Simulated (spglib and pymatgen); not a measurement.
Space group P4/nmm, origin choice 1 (No. 129); a = b = 4.416 Å, c = 8.716 Å, α = β = γ = 90.00°

| atom | site | symmetry | x | y | z |
|---|---|---|---|---|---|
| Lu | 2c | 4mm | 0.0000 | 0.5000 | 0.2708 |
| Te | 2a | -4m2 | 0.0000 | 0.0000 | 0.0000 |
| Te | 2c | 4mm | 0.5000 | 0.0000 | 0.3724 |

Task: Describe the stacking of atomic layers parallel to (101) and the surface mesh of an ideal cut.

Result: Surface mesh 4.416 Å × 9.770 Å, angle 90.0°, area 43.15 Å². The stacking repeats (up to a lateral shift) every 3.939 Å. Layers (atoms within 0.1 Å grouped), per mesh:

```csv
layer,height (Å),atoms,gap to next (Å)
1,0.00,Te,0.50
2,0.50,Te,0.90
3,1.41,Lu,0.16
4,1.57,Lu,0.90
5,2.47,Te,0.50
6,2.97,Te,0.96
```

Coordinates from mp-973750 of the Materials Project (computed, not measured). Analysis: spglib and pymatgen, 0.01 Å.
